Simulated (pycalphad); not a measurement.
## Effect of Mg content in Cu-Mg

Computed with pycalphad from the COST 507 light-alloy database (1999), at 1 atm. The data set is of 1999 and partly superseded. Amounts are mole fractions of atoms.

| alloy | liquidus (K) | first solid | solidus (K) | phases at 700 K |
|---|---|---|---|---|
| Cu-28Mg (at.%) | 1061 | LAVES_C15 | 999 | LAVES_C15 0.84, fcc 0.16 |
| Cu-56Mg (at.%) | 879 | LAVES_C15 | 825 | CUMG2 0.67, LAVES_C15 0.33 |
| Cu-84Mg (at.%) | 762 | hcp | 760 | hcp 0.52, CUMG2 0.48 |

Database names, with the compositions (at.%) that they take in these runs: LAVES_C15: Cu 65-69 Mg 31-35; CUMG2: Mg 67 Cu 33.
